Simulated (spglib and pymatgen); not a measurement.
HfGa$_{2}$Ni: one structure

A powder of HfGa2Ni is tetragonal.

Simulated powder pattern, Ag Kα, λ = 0.560885 Å (kinematic, ideal powder, no thermal factors, no anomalous dispersion; the 18 strongest lines at most, above 1 %, up to 2θ = 30°):

```csv
2θ (°),I/Imax (%)
8.79,29
13.14,69
13.65,86
13.68,100
14.15,26
14.28,60
14.81,24
15.21,39
15.71,40
16.09,23
16.34,23
18.79,22
19.99,14
21.53,16
23.91,18
24.36,23
25.65,26
27.55,17
```

### Question
What lattice and cell parameters give these lines?

### Answer
Centring I, a = 12.308 Å, b = 12.308 Å, c = 8.106 Å, α = 90.00°, β = 90.00°, γ = 90.00°. Lines: 8.79° (301), 13.14° (402), 13.65° (332), 13.68° (431)+(501), 14.15° (422), 14.28° (303), 14.81° (440), 15.21° (323), 15.71° (600), 16.09° (413), 16.34° (114), 18.79° (701), 19.99° (730), 21.53° (732), 23.91° (435)+(505), 24.36° (743)+(813), 25.65° (734), 27.55° (10 0 2)+(862). The structure behind the pattern has space group I4mm (No. 107); the lines alone need not fix it.

The structure is the DFT-relaxed one (GGA, GGA+U or r2SCAN) of Materials Project entry mp-30269. (spglib and pymatgen; tolerance 0.01 Å.)
